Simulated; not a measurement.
Spin states of Al(Me)2(OH2), started from a rough xTB geometry. Each multiplicity (2, 4) was relaxed separately from this start (or a copy with other small noise):

```xyz
12

Al     0.4121     0.7018     0.5898
C      1.7014     0.0408    -0.8649
H      1.6764    -1.0510    -0.9843
H      2.7252     0.2779    -0.5343
H      1.5936     0.4498    -1.8535
C     -0.8091    -0.6215     1.5298
H     -1.1436    -1.4597     0.9026
H     -1.7223    -0.1901     1.9776
H     -0.2948    -1.0698     2.3353
O     -1.1126     1.0697    -0.7973
H     -1.0396     1.1274    -1.7531
H     -1.9867     0.7248    -0.5477
```

Charge 0. Energies are electronic, without zero-point terms. Only these multiplicities were tried. The multiplicity alone is fixed; the spatial state is the one that the search reached.

Results with r2SCAN/def2-TZVP (unrestricted):

```tsv
state	ΔE (kcal/mol)	<S²>	point group	bonding	Hessian
doublet	0.0	0.75	Cs	same bonds, pyramidal, angles summing to 307°	minimum
quartet	80.9	3.76	C1	complex of CH5AlO + CH3 (closest contact C···H 2.0 Å)	minimum of the loosely bound pieces
```

- doublet: distances Al1–C2 1.987 Å, Al1–C6 1.987 Å, Al1–O10 2.072 Å; angles at Al1 95, 95, 117°.
- quartet: distances Al1–C2 1.990 Å, Al1–O10 2.020 Å; angles at Al1 107°.

quartet: Which piece holds the spin is not read from the run.
quartet: Distances between the pieces and their soft modes are only loosely converged.
